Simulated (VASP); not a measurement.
# SnPHO3: formation energy of a vacancy on the Sn site, part 8 of 11

Aim: the formation energy and local structure of a vacancy on the Sn site in SnPHO3. The start is a cell from a database of measured crystal structures.

VASP 6.6.1, plane waves and PAW; the level of theory is named at each step.

So far. Step 6 (Reference Sn): The run ended after 10 ionic steps, 0.028 eV below its first step, once forces and stress met EDIFFG = -0.02. Step 6 (Reference Sn): Energy at zero smearing: -7.59319 eV.

### 9. The defect cell, charge 1

Level of this step: PBE, spin-polarised, with small moments to start from; plane waves and PAW (Sn, P, O, H) (VASP).

This cell carries charge +1, set by NELECT and balanced by a uniform background.

INCAR

```
SYSTEM = Sn3P4H4O12
PREC = Normal
ENCUT = 400
EDIFF = 1E-05
NELM = 120
ISMEAR = 0
SIGMA = 0.05
LREAL = Auto
ALGO = Fast
GGA = PE
NELECT = 107
NBANDS = 90
ISPIN = 2
MAGMOM = 0 0 0 0 0 0 0 0.6 0 0.6 0 0 0 0.6 0 0 0.6 0 0 0 0 0 0
LORBIT = 11
LWAVE = True
LCHARG = .FALSE.
NCORE = 4
IBRION = 2
NSW = 50
ISIF = 2
EDIFFG = -0.03
POTIM = 0.4
MAXMIX = 40
ISYM = 0
```

POSCAR

```
Sn3P4H4O12
1.0
    3.6147155195     -6.4159571026      0.0421523445
    3.6147155195      6.4159571026      0.0421523445
   -4.8189914708      0.0000000000      8.3093267874
Sn P O H
3 4 12 4
Direct
    0.9788492600      0.2596444200      0.7947026300
    0.2596444200      0.9788492600      0.0447026300
    0.2596444200      0.9788492600      0.5447026300
    0.3542087300      0.6350912900      0.1927662600
    0.3542087300      0.6350912900      0.6927662600
    0.6350912900      0.3542087300      0.4427662600
    0.6350912900      0.3542087300      0.9427662600
    0.2114886100      0.5999860300      0.2880297200
    0.2034608400      0.5950686100      0.7868263000
    0.5928659100      0.1991178900      0.0376545000
    0.5950686100      0.2034608400      0.5368263000
    0.4269757300      0.8542924000      0.1635240200
    0.4269757300      0.8542924000      0.6635240200
    0.8670106300      0.4338067700      0.4188907200
    0.8542924000      0.4269757300      0.9135240200
    0.2398534400      0.4086556300      0.0415803900
    0.2450591600      0.4200105700      0.5427866700
    0.4052548300      0.2364318100      0.2939851400
    0.4086556300      0.2398534400      0.7915803900
    0.5700941600      0.6930854900      0.2921654000
    0.5700941600      0.6930854900      0.7921654000
    0.6930854900      0.5700941600      0.0421654000
    0.6930854900      0.5700941600      0.5421654000
```

KPOINTS

```
Automatic mesh
0
Gamma
2 2 2
0 0 0
```

The projector-augmented-wave data sets are Sn, P, O and H (PBE family, release 64).

Launch:

```bash
> mpirun -np 4 vasp_std
```

The program printed:

```text
[... set-up lines as in an earlier step ...]
 entering main loop
       N       E                     dE             d eps       ncg     rms          rms(c)
DAV:   1     0.570214925271E+03    0.57021E+03   -0.42509E+04  2888   0.841E+02
DAV:   2    -0.100118501468E+03   -0.67033E+03   -0.64133E+03  3608   0.228E+02
DAV:   3    -0.155786414286E+03   -0.55668E+02   -0.54961E+02  3560   0.684E+01
DAV:   4    -0.156526289626E+03   -0.73988E+00   -0.73793E+00  3512   0.859E+00
DAV:   5    -0.156538068282E+03   -0.11779E-01   -0.11774E-01  3560   0.102E+00BRMIX: very serious problems
 the old and the new charge density differ
 old charge density:   108.00000 new  107.00000
    0.410E+01
RMM:   6    -0.137167601534E+03    0.19370E+02   -0.49752E+01  2880   0.186E+01    0.204E+01
RMM:   7    -0.139846365873E+03   -0.26788E+01   -0.98497E+00  2880   0.823E+00    0.146E+01
RMM:   8    -0.137365653474E+03    0.24807E+01   -0.16542E+00  2880   0.350E+00    0.988E+00
RMM:   9    -0.137055192861E+03    0.31046E+00   -0.14457E+00  2880   0.300E+00    0.878E+00
[...]
RMM:  44    -0.136452262108E+03   -0.65928E-04   -0.41739E-05  2514   0.286E-02    0.454E-02
RMM:  45    -0.136452285852E+03   -0.23744E-04   -0.20556E-05  2174   0.165E-02    0.386E-02
RMM:  46    -0.136452288455E+03   -0.26024E-05   -0.57754E-05  2583   0.257E-02
   1 F= -.13645229E+03 E0= -.13644267E+03  d E =-.136452E+03  mag=     0.4267
[... from here on, the cycles between the ionic steps are left out ...]
   2 F= -.13655236E+03 E0= -.13654514E+03  d E =-.100072E+00  mag=     0.8624
[...]
|     The electronic self-consistency was not achieved in the given           |
[...]
|     The electronic self-consistency was not achieved in the given           |
   5 F= -.13660856E+03 E0= -.13660342E+03  d E =0.135557E+00  mag=    -3.5155
   9 F= -.13703839E+03 E0= -.13703484E+03  d E =-.849691E-01  mag=     0.0645
  13 F= -.13729067E+03 E0= -.13728595E+03  d E =-.359267E-01  mag=     0.4299
  17 F= -.13742403E+03 E0= -.13741879E+03  d E =-.993170E-01  mag=     0.4153
  21 F= -.13755867E+03 E0= -.13755565E+03  d E =-.134638E+00  mag=     0.0765
  25 F= -.13785543E+03 E0= -.13785381E+03  d E =-.614371E-01  mag=    -0.0013
  29 F= -.13816781E+03 E0= -.13816525E+03  d E =-.201355E+00  mag=     0.0062
  33 F= -.13840744E+03 E0= -.13840244E+03  d E =-.804748E-01  mag=     0.3323
  37 F= -.13855811E+03 E0= -.13855444E+03  d E =-.644270E-01  mag=     0.7022
  41 F= -.13876403E+03 E0= -.13876245E+03  d E =-.117749E+00  mag=     0.9200
  45 F= -.13902059E+03 E0= -.13902041E+03  d E =-.130701E+00  mag=     0.9960
  49 F= -.13918432E+03 E0= -.13918430E+03  d E =-.900452E-01  mag=     0.9998
  50 F= -.13923751E+03 E0= -.13923748E+03  d E =-.531940E-01  mag=     0.9992
 trial-energy change:   -0.053194  1 .order   -0.052930   -0.074794   -0.031066
 step:   0.6884(harm=  0.7051)  dis= 0.03393  next Energy=  -139.247996 (dE=-0.637E-01)
 writing wavefunctions
```

Wall time 28 min (4 MPI ranks of Intel Xeon 6975P-C (Granite Rapids), shared host); peak memory 0.87 GiB.

OUTCAR, selected parts (step 9):

```text
 ion  position               nearest neighbor table
   1  0.979  0.260  0.795-  15 2.16   9 2.18  16 2.21   5 3.31
   2  0.260  0.979  0.045-  12 2.16  10 2.16  18 2.22   7 3.31
   3  0.260  0.979  0.545-  13 2.16  11 2.18  19 2.21   6 3.31
   4  0.354  0.635  0.193-  20 1.41   8 1.52  12 1.54  16 1.54
   5  0.354  0.635  0.693-  21 1.41  17 1.50  13 1.54   9 1.55   1 3.31
   6  0.635  0.354  0.443-  23 1.41  18 1.54  11 1.55  14 1.59   3 3.31
   7  0.635  0.354  0.943-  22 1.41  15 1.54  19 1.54  10 1.58   2 3.31
   8  0.211  0.600  0.288-   4 1.52
   9  0.203  0.595  0.787-   5 1.55   1 2.18
  10  0.593  0.199  0.038-   7 1.58   2 2.16
  11  0.595  0.203  0.537-   6 1.55   3 2.18
  12  0.427  0.854  0.164-   4 1.54   2 2.16
  13  0.427  0.854  0.664-   5 1.54   3 2.16
  14  0.867  0.434  0.419-   6 1.59
  15  0.854  0.427  0.914-   7 1.54   1 2.16
[...]
22  0.693  0.570  0.042-   7 1.41
  23  0.693  0.570  0.542-   6 1.41

 spin component 1
 k-point     1 :       0.0000    0.0000    0.0000
  band No.  band energies     occupation
    ...
     50      -1.1560      1.00000
     51      -1.0065      1.00000
     52      -0.7177      1.00000
     53      -0.5871      1.00000
     54      -0.3416      1.00000
     55       0.7347      0.00000
     56       4.2702      0.00000
     57       4.6501      0.00000
     58       5.0759      0.00000
     59       5.2904      0.00000
    ...

 k-point     2 :       0.5000   -0.0000   -0.0000
  band No.  band energies     occupation
    ...
     50      -1.2211      1.00000
     51      -0.8881      1.00000
     52      -0.7038      1.00000
     53      -0.5276      1.00000
     54      -0.2159      0.99740
     55       1.1267      0.00000
     56       4.2522      0.00000
     57       4.5760      0.00000
     58       4.8119      0.00000
     59       5.3334      0.00000
    ...

  Total      -23.9768072    -11.2198355    -17.5474463      0.3423233     -4.0430970     -1.9105692
  in kB      -99.0018446    -46.3274532    -72.4545825      1.4134760    -16.6942187     -7.8888683
  external PRESSURE =     -72.5946268 kB  Pullay stress =       0.0000000 kB

 POSITION                                       TOTAL-FORCE (eV/Angst)
 -----------------------------------------------------------------------------------
      0.65794     -4.54028      6.78805         0.062661     -0.142859     -0.133226
      4.48324      4.20535      0.54141        -0.124095      0.078877      0.114641
      1.85908      3.87640      4.44217         0.017893      0.070315     -0.248353
      2.61313      1.96273      1.82581        -0.049192     -0.065235      0.061224
      0.11635      1.56831      5.90566        -0.204578     -0.130588     -0.001387
      1.62887     -1.66487      3.82012        -0.199862      0.042453      0.150964
     -1.00050     -1.75675      7.47594        -0.054108      0.213160      0.265703
      1.77322      3.07823      2.57578        -0.104552      0.144926     -0.069846
     -0.86169      2.49597      6.74279         0.236707      0.041348      0.162407
      2.82143     -2.53342      0.07404         0.481692     -0.050655     -0.255414
      0.40952     -2.56164      4.35315        -0.099612     -0.103918     -0.072827
      4.03689      2.45455      1.46808         0.244792      0.139997      0.036414
      1.47572      2.35462      5.64314         0.037600     -0.126533     -0.150738
      3.04745     -2.17226      4.12546         0.300112     -0.153375      0.124089
[...]
-----------------------------------------------------------------------------------
    total drift:                                0.014611     -0.007958     -0.007175

  FREE ENERGIE OF THE ION-ELECTRON SYSTEM (eV)
  ---------------------------------------------------
  free  energy   TOTEN  =      -139.2375108171 eV

  energy  without entropy=     -139.2374397496  energy(sigma->0) =     -139.23747528

 magnetization (x)
# of ion       s       p       d       tot
------------------------------------------
    1        0.011   0.005   0.000   0.017
    2        0.222   0.166   0.000   0.388
    3        0.000  -0.001   0.000  -0.000
    4       -0.000  -0.000   0.000  -0.000
    5       -0.001  -0.002   0.000  -0.002
    6       -0.000   0.003   0.000   0.003
    7       -0.000  -0.000   0.000  -0.001
    8        0.000   0.003   0.000   0.003
    9        0.003   0.065   0.000   0.068
   10        0.002   0.080   0.000   0.082
   11        0.000   0.005   0.000   0.005
   12        0.001   0.068   0.000   0.069
   13        0.000   0.002   0.000   0.002
[...]
--------------------------------------------------
tot          0.261   0.565   0.000   0.826

[... 5 parts as in an earlier step ...]

[... 15 further parts left out ...]
[key lines of the parts left out:]
E-fermi :  -0.1171
```

CONTCAR:

```
Sn3P4H4O12
   1.00000000000000
     3.6147155194999998   -6.4159571026000002    0.0421523445000000
     3.6147155194999998    6.4159571026000002    0.0421523445000000
    -4.8189914708000003    0.0000000000000000    8.3093267873999999
  Sn              P               O               H
     3     4    12     4
Direct
     0.9851081777431708    0.2774542113184968    0.8105139433870235
     0.3313868118975971    0.9868379218415001    0.0584692118458528
     0.3072963847843715    0.9114770628240402    0.5284178677021518
     0.3515562321097424    0.6574707442102985    0.2146115815371821
     0.3643398785134945    0.6087789943464056    0.7057899716773142
     0.6579359731142704    0.3984466303538060    0.4543803359089602
     0.5951379768057383    0.3213289802641872    0.8950557885953052
     0.2089847936605315    0.6887624294605678    0.3054327708691565
     0.2243723587180838    0.6133979681943770    0.8072220803476785
     0.5909795700628097    0.1961167488482993    0.0049171584803835
     0.6027626601349239    0.2035020509595255    0.5197975144485123
     0.4803402008542449    0.8629099723681554    0.1698643607718677
     0.4689143688930712    0.8359079733149714    0.6725143092542790
     0.9167122879774687    0.5781400471328466    0.4889025866920380
     0.8305713838282407    0.4455347684331000    0.8844883871991249
     0.1923684377359689    0.4168930674785917    0.0700841462775583
     0.2309558013019176    0.3767981845348361    0.5635843456827317
     0.4789696975355203    0.2722073494002343    0.2748866677263592
     0.3667969223707815    0.1507976628666291    0.7313797413359789
     0.5400118062136502    0.6828987912211760    0.3190753073040112
     0.5839132983909547    0.6861851168830445    0.8182169106386219
     0.5760628980018770    0.4992364306736419    0.9655300478917587
     0.5945810393515646    0.5231712930712458    0.5394316844261523
```

Relaxation path (22 of 50):

```tsv
step	energy less that of the first step (eV)	largest force (eV/Å)
1	0.0000	2.1535
3	-0.2918	1.2079
6	-0.4143	3.3932
8	-0.5011	2.9486
10	-0.6206	2.2138
13	-0.8384	0.5684
15	-0.9074	0.6309
17	-0.9717	0.9667
20	-1.0714	2.6727
22	-1.1492	1.2348
24	-1.3417	1.7058
27	-1.5142	1.3369
29	-1.7155	1.0168
31	-1.8097	0.6664
34	-1.9784	1.1318
36	-2.0414	0.6582
38	-2.1940	1.6760
41	-2.3117	1.0101
43	-2.4376	1.2249
45	-2.5683	1.2578
48	-2.6994	0.6237
50	-2.7852	0.5476
```

The atoms that moved most (Å):

```tsv
atom	dx	dy	dz	length
O14	0.364	0.607	0.590	0.921
H22	-0.310	0.296	-0.645	0.774
Sn3	0.007	-0.738	-0.136	0.750
O8	0.228	0.586	0.148	0.646
O19	-0.183	-0.303	-0.506	0.617
H23	-0.513	0.331	-0.029	0.611
O18	0.488	-0.243	-0.154	0.567
O16	-0.279	0.358	0.235	0.511
```

The relaxed structure:

```cif
data_structure
_symmetry_space_group_name_H-M 'P 1'
_symmetry_Int_Tables_number 1
_cell_length_a 7.3643
_cell_length_b 7.3643
_cell_length_c 9.6056
_cell_angle_alpha 103.963
_cell_angle_beta 103.963
_cell_angle_gamma 121.203
_cell_volume 388.02
loop_
_atom_site_label
_atom_site_type_symbol
_atom_site_fract_x
_atom_site_fract_y
_atom_site_fract_z
_atom_site_occupancy
Sn1 Sn 0.98511 0.27745 0.81051 1
Sn2 Sn 0.33139 0.98684 0.05847 1
Sn3 Sn 0.30730 0.91148 0.52842 1
P4 P 0.35156 0.65747 0.21461 1
P5 P 0.36434 0.60878 0.70579 1
P6 P 0.65794 0.39845 0.45438 1
P7 P 0.59514 0.32133 0.89506 1
O8 O 0.20898 0.68876 0.30543 1
O9 O 0.22437 0.61340 0.80722 1
O10 O 0.59098 0.19612 0.00492 1
O11 O 0.60276 0.20350 0.51980 1
O12 O 0.48034 0.86291 0.16986 1
O13 O 0.46891 0.83591 0.67251 1
O14 O 0.91671 0.57814 0.48890 1
O15 O 0.83057 0.44553 0.88449 1
O16 O 0.19237 0.41689 0.07008 1
O17 O 0.23096 0.37680 0.56358 1
O18 O 0.47897 0.27221 0.27489 1
O19 O 0.36680 0.15080 0.73138 1
H20 H 0.54001 0.68290 0.31908 1
H21 H 0.58391 0.68618 0.81822 1
H22 H 0.57606 0.49924 0.96553 1
H23 H 0.59458 0.52317 0.53943 1
```

The run used up its steps with a largest force of 0.55 eV/Å at its last finished step, so it is continued.

[end of part 8 of 11]

[Lines on the potential files, build, host, timing and source positions are cut from VASP's logs without a mark.]

[Logs are printed without paths, hosts, clocks, repeated set-up lines and the standing remarks that a program may print on its own settings, such as how far it seeks lower states.]

[Hosts, paths, dates, database ids (printed as entryN), source tags and the programs' standing remarks are cut or masked in the printed files.]

[In band tables of VASP the shares of atoms and orbitals are scaled to a sum of 1 inside the atoms' spheres.]

[Runs that stopped without an error message from VASP are left out.]
